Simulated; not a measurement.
# Lattice dynamics of (BeTe)1(CuBr)3 [001] superlattice, started as zinc blende, part 2 of 2

How does (BeTe)1(CuBr)3 [001] superlattice, started as zinc blende vibrate, and is this structure a minimum?

DFT PBE, scalar-relativistic, plane waves, PAW.

So far. Step 4 (Relaxing to small forces for the phonons): The largest force component left is 0.27 meV/Å and the pressure is 0.001 GPa, within the tolerances set. The cell now holds 23.51 Å³/atom. The relaxed cell has a, b, c = 4.012, 4.129, 11.356 Å (conventional setting).

The structure was built from a prototype and need not be the compound's stable phase.

### Step 5. Zone-centre response

The zone centre is the only wavevector solved here; it holds the modes that light can see, as far as symmetry allows. No field response is asked.

input.yaml reads:

```yaml
crystal:
  lattice:
    - [2.8365710433, 2.8365710433, 0.0]
    - [-2.9198783072, 2.9198783072, 0.0]
    - [0.0, 0.0, 11.3558718091]
  atoms:
    - { symbol: Be, position: [0.0, 0.0, 0.0041053265] }
    - { symbol: Br, position: [0.0, 0.5, 0.3818660114] }
    - { symbol: Br, position: [0.5, 0.0, 0.6320044287] }
    - { symbol: Br, position: [0.0, 0.5, 0.8820627585] }
    - { symbol: Cu, position: [0.5, 0.5, 0.2411571007] }
    - { symbol: Cu, position: [0.0, 0.0, 0.4962096554] }
    - { symbol: Cu, position: [0.5, 0.5, 0.7485152852] }
    - { symbol: Te, position: [0.5, 0.0, 0.1140794336] }
kpoints:
  mp_grid: { grid: [8, 8, 4] }
hamiltonian:
  xc: pbe
scf:
  occupations: { method: gaussian, width: 0.01 }
output:
  eigenvalues: true
phonons:
  method: dfpt
```

Command:

```
> dft run input.yaml --threads 8 --pin off --max-ram 14336MiB --backend cpu --events-out ev --progress --plain --runs-dir out
```

Numbers of over 12 decimals in the logs are rounded to 6 here.

What it wrote:

```text
zone centre: on kpoints.mp_grid the ground state, and the responses unless they are solved on pairs of k-points, stand on 102 of the mesh's 256 k-points, reduced under 2 symmetry operations, with k and −k counted as one. Each operation leaves every solved displacement unchanged or reverses it
[...]
Crystal: 8 atoms, lattice volume = 188.109 Å³
Basis set: ecut = 420 eV, 3665 PW (Γ), exchange–correlation on 54×60×160 points (8 copies of the dense FFT grid, shifted against one another)
Bands: 58, of which v1, the nominal top of the filled ones, is band 48 counted from 1 (47 counted from 0)
Symmetry: 4 space group operations
k-points: 102 of 256 (irreducible under 2 space group operations, time reversal used)
[...]
SCF iter   1: F=—  HF=-35299.704453 eV  |F-HF|=—  |Δ(HF+E_count)|=         —  Δρ=2.51e-3  dr2=4.50e-2  ethr=1.77e-3  ⟨swp⟩=8.4  Hψ=26087  notcnv=0  defer=14
[...]
SCF iter  17: F=-35299.702868 eV  HF=-35299.702868 eV  |F-HF|=7.28e-12  |Δ(HF+E_count)|=  7.28e-12  Δρ=2.10e-8  dr2=1.06e-12  ethr=1.00e-12  ⟨swp⟩=5.0  Hψ=26333  notcnv=0
SCF 1 converged in 17 iterations: F = -35299.702868 eV  dr2 = 1.06e-12
[...]
DFPT response loops at Γ: preconditioner auto → Resta (q_TF=auto, 2.439 Å⁻¹)  ε∞=16.5 (no band partly filled); β = 1.00, the filter's whole step (`scf.mixing.beta` (0.50) is not read by the response loops at its default; to damp them type it under 1.00, their step now; it binds the ground state too); Broyden in place of MSR1
SCF converged after 17 iterations
Free energy (F): -35299.702868 eV
[...]
Internal energy: -35299.702868 eV  (E = F + TS)
E sigma→0 (E₀):  -35299.702868 eV
Fermi energy:    7.390200 eV
[...]
--- Band table (eV; the first three rows and the last of 102) ---
  k-point 0: bands = [... 44 lower, 6.2797, 6.5981, 6.6365, 7.1172, 7.5008, 8.9227, 9.6083, 9.9236, ... 6 higher]
  k-point 1: bands = [... 44 lower, 6.3302, 6.4860, 6.5446, 7.0807, 7.8256, 8.8263, 9.5157, 9.8788, ... 6 higher]
  k-point 2: bands = [... 44 lower, 6.3693, 6.3821, 6.4634, 7.0403, 8.3416, 8.4853, 9.4182, 9.8362, ... 6 higher]
  k-point 101: bands = [... 44 lower, 5.5499, 5.7304, 5.7965, 5.8545, 9.2587, 10.4576, 10.4686, 10.4688, ... 6 higher]
--- Phonons (Γ-DFPT): 16 representative perturbations + reference, on 102 of 256 k-points (Σ response iterations 59) ---
  k mesh reduced under 2 symmetry operations, with k and −k counted as one. Each operation leaves every solved displacement unchanged or reverses it
  ASR residual: 3.168e-4 → 0.000e0 eV/Å²; symmetrization residual: 2.445e-6 eV/Å²
  ASR residual per site (eV/Å²): 3.17e-4 1.08e-5 8.79e-6 1.16e-5 1.98e-6 1.76e-5 2.11e-5 1.69e-5
  Γ frequencies (cm⁻¹): -172.55 0.00 0.00 0.00 34.21 42.32 43.67 44.74 60.06 76.85 79.68 88.90 92.52 109.27 121.41 128.08 134.19 148.06 151.60 159.72 166.03 195.41 449.95 521.49
  non-analytic LO–TO correction: not included (Born effective charges unavailable; polar crystals: no LO–TO splitting at Γ)
```

Run time: 4.5 min. Hardware: 8 threads of Intel Xeon Platinum 8488C (Sapphire Rapids), shared host; peak memory 3.7 GiB.

The column dr2 measures how far the density is from self-consistency, as an energy; F and HF (Harris–Foulkes) agree once it is small.

This step gave:

| Property | Result |
| --- | --- |
| sum-rule residual before enforcement | 3.17e-4 eV/Å² |
| point group | mm2 |
| highest optical mode at the zone centre (no LO-TO term) | 521.5 cm⁻¹ |
| lowest optical zone-centre mode | -172.6 cm⁻¹ |

Without the LO-TO term. Patterns of degenerate modes are one choice out of their space. Modes at Γ, with each element's share of the kinetic energy (negative means imaginary):

```csv
mode,frequency (cm⁻¹),symmetry,Be %,Br %,Cu %,Te %
1,-172.6,B2,91,9,0,0
2,0.0,acoustic,2,42,34,23
3,0.0,acoustic,2,42,34,23
4,0.0,acoustic,2,42,34,23
5,34.2,B1,0,22,75,3
6,42.3,B1,0,25,75,1
7,43.7,B2,0,27,48,26
8,44.7,B2,0,39,58,3
9,60.1,B1,4,1,37,58
10,76.8,B2,7,68,16,9
11,79.7,A1,1,18,50,32
12,88.9,A1,0,39,58,3
13,92.5,B1,0,60,34,6
14,109.3,B1,0,74,25,0
15,121.4,A1,0,44,56,0
16,128.1,B1,0,76,20,4
17,134.2,A1,0,55,43,2
18,148.1,A1,0,84,8,8
19,151.6,B2,0,53,47,0
20,159.7,A1,0,17,53,30
21,166.0,B2,0,61,39,0
22,195.4,B2,0,1,59,40
23,449.9,A1,96,1,0,3
24,521.5,B1,94,0,0,6
```

Displacements in mode 1 (-172.6 cm⁻¹), the largest set to 1:
```
Be1 -1.00  1.00  0.00
Br2  0.00  0.00  0.00
Br3  0.02 -0.02  0.00
Br4  0.10 -0.10  0.00
Cu5 -0.01  0.01  0.00
Cu6  0.00  0.00  0.00
Cu7  0.01 -0.01  0.00
Te8 -0.01  0.01  0.00
```

Displacements in mode 7 (43.7 cm⁻¹), the largest set to 1:
```
Be1 -0.02  0.02  0.00
Br2  0.24 -0.24  0.00
Br3  0.73 -0.73  0.00
Br4 -0.35  0.35  0.00
Cu5 -0.73  0.73  0.00
Cu6  0.26 -0.26  0.00
Cu7  1.00 -1.00  0.00
Te8 -0.65  0.65  0.00
```

Before it was imposed, the acoustic sum rule was missed by 3.2e-4 eV/Å². Small misses are needed for a sound result but don't prove that mesh and cutoff are converged. The lowest optical mode is imaginary, 172.6i cm⁻¹, so the energy falls along it.

### Step 6. Another isotope, element Br, natural mass 79.904 amu

An isotope changes the mass and not the force constants, so no new electronic calculation is needed; the shifts show which modes move this element.

The same force constants with the mass of Br changed from 79.904 to 80.916 u (phonopy, no LO-TO term). Both lists are sorted by frequency; levels can cross, so a row need not hold one and the same mode. Modes under 3 cm⁻¹ are left out. Isotope shifts, by row:

```
    q  rank  natural mass (cm⁻¹)  changed mass (cm⁻¹)
0 0 0     1               -172.6               -172.4
0 0 0     5                34.21                34.16
0 0 0     6                42.32                42.25
0 0 0     7                43.67                43.59
0 0 0     8                44.74                44.63
0 0 0     9                60.06                60.06
0 0 0    10                76.85                76.53
0 0 0    11                79.68                79.59
0 0 0    12                 88.9                88.68
0 0 0    13                92.52                92.17
0 0 0    14                109.3                108.8
0 0 0    15                121.4                121.1
0 0 0    16                128.1                127.5
0 0 0    17                134.2                133.7
0 0 0    18                148.1                147.3
0 0 0    19                151.6                151.1
0 0 0    20                159.7                159.6
0 0 0    21                  166                165.4
0 0 0    22                195.4                195.4
0 0 0    23                449.9                449.9
0 0 0    24                521.5                521.5
```

A mode of this element alone would shift by -0.63 %. The highest zone-centre frequency without the field goes from 521.5 to 521.5 cm⁻¹ (+0.0 %).

### Step 7. Another isotope, element Cu, natural mass 63.546 amu

The same for Cu, from 63.55 to 64.93 u.

A mode of this element alone would shift by -1.07 %. The highest zone-centre frequency without the field goes from 521.5 to 521.5 cm⁻¹ (+0.0 %).

### Step 8. Another isotope, element Te, natural mass 127.6 amu

The same for Te, from 127.60 to 129.91 u.

A mode of this element alone would shift by -0.89 %. The highest zone-centre frequency without the field goes from 521.5 to 521.2 cm⁻¹ (-0.1 %).

### Step 9. Outcome

| Quantity | Value |
| --- | --- |
| space group after relaxation (within 0.01 Å) | Pmm2 |
| volume per atom | 23.5 Å³ |
| gap on the k-mesh | 0.222 eV |
| highest optical mode at the zone centre (no LO-TO term) | 521 cm⁻¹ |
| lowest optical zone-centre mode | -173 cm⁻¹ |
| imaginary modes at Γ (the only wavevector solved) | yes |

A zone-centre mode is imaginary (172.6i cm⁻¹), so this structure is not a minimum of the energy. Without the field, the optical modes at Γ span -173 to 521 cm⁻¹ (negative means imaginary). No dispersion was computed. The highest mode in this list at Γ, 521.5 cm⁻¹, is mostly motion of Be (94 % of the kinetic energy). Spin-orbit coupling is left out, which can matter for the heavy elements here. The starting cell was built on a prototype and not taken from a measurement, so the phase need not exist. These are harmonic frequencies at zero temperature: anharmonic shifts, linewidths and thermal expansion are left out.

[Logs are printed without paths, hosts, clocks, repeated set-up lines and the standing remarks that a program may print on its own settings, such as how far it seeks lower states.]

[Hosts, paths, dates, database ids (printed as entryN), source tags and the programs' standing remarks are cut or masked in the printed files.]
